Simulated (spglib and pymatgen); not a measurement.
```cif
data_Cu2Pb6Y10
_chemical_formula_sum 'Y10 Cu2 Pb6'
_space_group_name_H-M_alt 'P63/mcm'
_space_group_IT_number 193
_space_group_name_Hall '-P 6c 2'
_cell_length_a 8.95050
_cell_length_b 8.95050
_cell_length_c 6.77846
_cell_angle_alpha 90.000
_cell_angle_beta 90.000
_cell_angle_gamma 120.000
loop_
_atom_site_label
_atom_site_type_symbol
_atom_site_symmetry_multiplicity
_atom_site_Wyckoff_symbol
_atom_site_fract_x
_atom_site_fract_y
_atom_site_fract_z
_atom_site_occupancy
Y1 Y 6 g 0.25194 0.25194 0.75000 1
Y2 Y 4 d 0.33333 0.66667 0.00000 1
Cu1 Cu 2 b 0.00000 0.00000 0.00000 1
Pb1 Pb 6 g 0.39135 0.39135 0.25000 1
```

Do the factor-group analysis of the Γ-point phonons.

Point group 6/mmm, 18 atoms in the primitive cell, 54 modes. Γ = 2A1g + 3A2g + B1g + 2B2g + 3E1g + 5E2g + 4A2u + 4B1u + 2B2u + 6E1u + 4E2u. Acoustic: A2u + E1u. IR active: 3A2u + 5E1u. Raman active: 2A1g + 3E1g + 5E2g. Silent: 3A2g + B1g + 2B2g + 4B1u + 2B2u + 4E2u. (Labels as in phonopy's character tables, standard setting.)

Structure: Materials Project mp-646750, relaxed with DFT. By spglib and pymatgen, symprec 0.01 Å.
